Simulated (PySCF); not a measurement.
CH6AsBO, singlet, geometry from GFN2-xTB, atoms displaced at random by about 0.08 Å a coordinate; PySCF with R2SCAN/STO-3G, gradient.

Here is a job for PySCF.
```python
from pyscf import gto, scf, dft

mol = gto.M(
    atom='''
B     0.728250    0.840319    0.051361
As   -0.883456   -0.776170    0.090809
H    -0.602704   -1.177159   -1.302506
H    -1.747496   -0.017178   -0.078632
C     0.474308    2.006206   -0.912618
H     1.246063    1.924379   -1.647248
H     0.404257    3.006354   -0.393610
H    -0.577446    1.961467   -1.570514
O     1.780911    0.877684    0.717325
H     2.140220   -0.046759    1.371039
''',
    basis='sto-3g',
    charge=0,
    spin=0,
    verbose=4,
)

mf = dft.RKS(mol)
mf.xc = 'r2scan'
mf.grids.level = 5
mf.kernel()
g = mf.nuc_grad_method()
g.grid_response = True
grad = g.kernel()
```

Write the output that PySCF gives for this input, abridged.


```
PySCF version 2.14.0

[INPUT] verbose = 4
[INPUT] num. atoms = 10
[INPUT] num. electrons = 58
[INPUT] charge = 0
[INPUT] spin (= nelec alpha-beta = 2S) = 0
[INPUT] symmetry False subgroup None
[INPUT] Mole.unit = angstrom
[INPUT] Symbol           X                Y                Z      unit          X                Y                Z       unit  Magmom
[...]
nuclear repulsion = 229.35262060816
number of shells = 23
number of NR pGTOs = 117
number of NR cGTOs = 39
basis = sto-3g
ecp = {}

******** <class 'pyscf.dft.rks.RKS'> ********
method = RKS
initial guess = minao
damping factor = 0
level_shift factor = 0
DIIS = <class 'pyscf.scf.diis.CDIIS'>
diis_start_cycle = 1
diis_space = 8
diis_damp = 0
SCF conv_tol = 1e-09
SCF conv_tol_grad = None
SCF max_cycles = 50
direct_scf = True
direct_scf_tol = 1e-13
XC library pyscf.dft.libxc version 7.1.2
    S. Lehtola, C. Steigemann, M. J. T. Oliveira, and M. A. L. Marques,  SoftwareX 7, 1–5 (2018)
XC functionals = r2scan
    J. W. Furness, A. D. Kaplan, J. Ning, J. P. Perdew, and J. Sun,  J. Phys. Chem. Lett. 11, 8208–8215 (2020)
    J. W. Furness, A. D. Kaplan, J. Ning, J. P. Perdew, and J. Sun,  J. Phys. Chem. Lett. 11, 9248–9248 (2020)
    J. W. Furness, A. D. Kaplan, J. Ning, J. P. Perdew, and J. Sun,  J. Phys. Chem. Lett. 11, 8208–8215 (2020)
    J. W. Furness, A. D. Kaplan, J. Ning, J. P. Perdew, and J. Sun,  J. Phys. Chem. Lett. 11, 9248–9248 (2020)
radial grids:
    Treutler-Ahlrichs [JCP 102, 346 (1995); DOI:10.1063/1.469408] (M4) radial grids

becke partition: Becke, JCP 88, 2547 (1988); DOI:10.1063/1.454033
pruning grids: <function nwchem_prune>
grids dens level: 5
symmetrized grids: False
atomic radii adjust function: <function treutler_atomic_radii_adjust>
small_rho_cutoff = 0
Set gradient conv threshold to 3.16228e-05
Initial guess from minao.
tot grids = 315096
init E= -2348.18110864623
[...]
cycle= 1 E= -2350.33914983482  delta_E= -2.16  |g|= 0.596  |ddm|= 3.79
[...]
cycle= 2 E= -2350.26191727909  delta_E= 0.0772  |g|= 0.843  |ddm|= 2.38
[...]
cycle= 3 E= -2350.49178622995  delta_E= -0.23  |g|= 0.172  |ddm|= 1.29
[...]
cycle= 4 E= -2350.50147380431  delta_E= -0.00969  |g|= 0.0369  |ddm|= 0.306
[...]
cycle= 5 E= -2350.5019759163  delta_E= -0.000502  |g|= 0.00912  |ddm|= 0.0768
[...]
cycle= 6 E= -2350.50201271465  delta_E= -3.68e-05  |g|= 0.0024  |ddm|= 0.0209
[...]
cycle= 7 E= -2350.50201511318  delta_E= -2.4e-06  |g|= 0.000492  |ddm|= 0.00485
[...]
cycle= 8 E= -2350.50201520379  delta_E= -9.06e-08  |g|= 8.55e-05  |ddm|= 0.00095
[...]
cycle= 9 E= -2350.50201520672  delta_E= -2.93e-09  |g|= 1.13e-05  |ddm|= 0.000179
[...]
cycle= 10 E= -2350.50201520676  delta_E= -4.68e-11  |g|= 8.78e-07  |ddm|= 2.11e-05
[...]
Extra cycle  E= -2350.50201520677  delta_E= -4.55e-12  |g|= 5.57e-07  |ddm|= 4.12e-06
converged SCF energy = -2350.50201520677

******** <class 'pyscf.grad.rks.Gradients'> for <class 'pyscf.dft.rks.RKS'> ********
unit = Eh/Bohr
grid_response = True
--------------- RKS gradients ---------------
         x                y                z
0 B     0.1512426210     0.0677430938     0.0447774276
1 As    -0.2058790616     0.1185505483    -0.0440372567
2 H     0.0071653849    -0.0076536754    -0.0024987195
3 H     0.1586503130    -0.1415487566     0.0434081629
4 C     0.0994785707    -0.0346561244     0.0358970222
5 H    -0.0231867123    -0.0170773571     0.0194290855
6 H    -0.0146910669     0.0157862165     0.0145993261
7 H    -0.0647988714     0.0041415538    -0.0450949924
8 O    -0.1495227043     0.0703681969    -0.1220450872
9 H     0.0415415268    -0.0756536959     0.0555650316
----------------------------------------------
```
